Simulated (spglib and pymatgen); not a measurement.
## EuIO: one structure

Here is the system:

```xyz
6
Lattice="4.0091 0.0000 0.0000 0.0000 4.0091 0.0000 0.0000 0.0000 9.6480" Properties=species:S:1:pos:R:3 pbc="T T T"
Eu     0.0000     2.0046     1.1519
Eu     2.0046     0.0000     8.4962
I      0.0000     2.0046     6.5133
I      2.0046     0.0000     3.1347
O      0.0000     0.0000     0.0000
O      2.0046     2.0046     0.0000
```

**Question.** What is the symmetry of this crystal? Give space group, standard cell and sites.

**Answer.** Tetragonal, point group 4/mmm, Pearson symbol tP6; the primitive cell holds 6 atoms. Sites, in one of the equivalent choices of origin:

Space group P4/nmm, origin choice 1 (No. 129); a = 4.009 Å, b = 4.009 Å, c = 9.648 Å, α = 90.00°, β = 90.00°, γ = 90.00°

```json
[
 {"atom": "Eu", "site": "2c", "symmetry": "4mm", "x": "0.0000", "y": "0.5000", "z": "0.1194"},
 {"atom": "I", "site": "2c", "symmetry": "4mm", "x": "0.5000", "y": "0.0000", "z": "0.3249"},
 {"atom": "O", "site": "2a", "symmetry": "-4m2", "x": "0.0000", "y": "0.0000", "z": "0.0000"}
]
```

The structure is the DFT-relaxed one (GGA, GGA+U or r2SCAN) of Materials Project entry mp-600622. (spglib and pymatgen; tolerance 0.01 Å.)
